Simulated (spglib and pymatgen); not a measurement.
The cell below is in an arbitrary setting: basis, origin, orientation and order of atoms are not standard.

```cif
data_Ga8I12
_chemical_formula_sum 'Ga8 I12'
_space_group_name_H-M_alt 'P 1'
_space_group_IT_number 1
_cell_length_a 8.59400
_cell_length_b 7.76293
_cell_length_c 16.39635
_cell_angle_alpha 116.780
_cell_angle_beta 121.610
_cell_angle_gamma 90.000
loop_
_space_group_symop_operation_xyz
  'x, y, z'
loop_
_atom_site_label
_atom_site_type_symbol
_atom_site_fract_x
_atom_site_fract_y
_atom_site_fract_z
_atom_site_occupancy
Ga1 Ga 0.05523 0.15405 0.15232 1
Ga2 Ga 0.98381 0.75919 0.78724 1
Ga3 Ga 0.93565 0.90763 0.53274 1
Ga4 Ga 0.74505 0.90763 0.03274 1
Ga5 Ga 0.59439 0.30249 0.89782 1
Ga6 Ga 0.20589 0.75919 0.28724 1
Ga7 Ga 0.86463 0.15405 0.65232 1
Ga8 Ga 0.81647 0.30249 0.39782 1
I1 I 0.66456 0.98276 0.68724 1
I2 I 0.73046 0.71472 0.12769 1
I3 I 0.17449 0.43369 0.84681 1
I4 I 0.32514 0.98276 0.18724 1
I5 I 0.13572 0.07892 0.49782 1
I6 I 0.66593 0.62799 0.83825 1
I7 I 0.14014 0.71472 0.62769 1
I8 I 0.47514 0.07892 0.99782 1
I9 I 0.62579 0.62799 0.33825 1
I10 I 0.06982 0.34696 0.05737 1
I11 I 0.13435 0.43369 0.34681 1
I12 I 0.66014 0.34696 0.55737 1
```

Problem. Find the space group, the conventional cell and the occupied Wyckoff positions.

Solution. Monoclinic, point group 2/m, Pearson symbol mP20; the primitive cell holds 20 atoms. Sites, in one of the equivalent choices of origin:

Space group P2₁/c (No. 14); a = 7.763 Å, b = 8.594 Å, c = 13.964 Å, α = 90.00°, β = 121.94°, γ = 90.00°

```tsv
atom	site	symmetry	x	y	z
Ga	4e	1	0.1232	0.0953	0.0598
Ga	4e	1	0.7284	0.1110	0.1947
I	4e	1	0.5972	0.4799	0.2457
I	4e	1	0.3161	0.2952	0.4648
I	4e	1	0.0481	0.8303	0.4053
```

Coordinates from mp-636675 of the Materials Project (computed, not measured). Worked out with spglib and pymatgen to 0.01 Å.
